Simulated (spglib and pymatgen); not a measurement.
Space group Fm-3m (No. 225); a = b = c = 9.107 Å, α = β = γ = 90.00°

| atom | site | symmetry | x | y | z |
|---|---|---|---|---|---|
| Rb | 8c | -43m | 0.2500 | 0.2500 | 0.2500 |
| In | 4a | m-3m | 0.0000 | 0.0000 | 0.0000 |
| Ag | 4b | m-3m | 0.5000 | 0.5000 | 0.5000 |
| F | 24e | 4m.m | 0.0000 | 0.0000 | 0.2316 |

Question: Decompose the zone-centre vibrations into irreducible representations and say which are IR or Raman active.

Answer: Point group m-3m, 10 atoms in the primitive cell, 30 modes. Γ = A1g + Eg + T1g + 2T2g + 5T1u + T2u. Acoustic: T1u. IR active: 4T1u. Raman active: A1g + Eg + 2T2g. Silent: T1g + T2u. (Labels as in phonopy's character tables, standard setting.)

Question: Which tensor components does the point group allow?

Answer: 
| Quantity | Value |
|---|---|
| Point group | m-3m |
| Centre of inversion | yes |
| Chiral (Sohncke) group | no |
| Spontaneous polarisation | forbidden |
| Dielectric tensor | 1 independent; non-zero ε11, ε22, ε33 |
| Piezoelectric tensor | all zero |
| Elastic tensor | 3 independent; non-zero C11, C12, C13, C22, C23, C33, C44, C55, C66 |

(Cartesian frame: a along x, b in the xy plane; Voigt indices.)

Coordinates from mp-1110608 of the Materials Project (computed, not measured). Analysis: spglib and pymatgen, 0.01 Å.
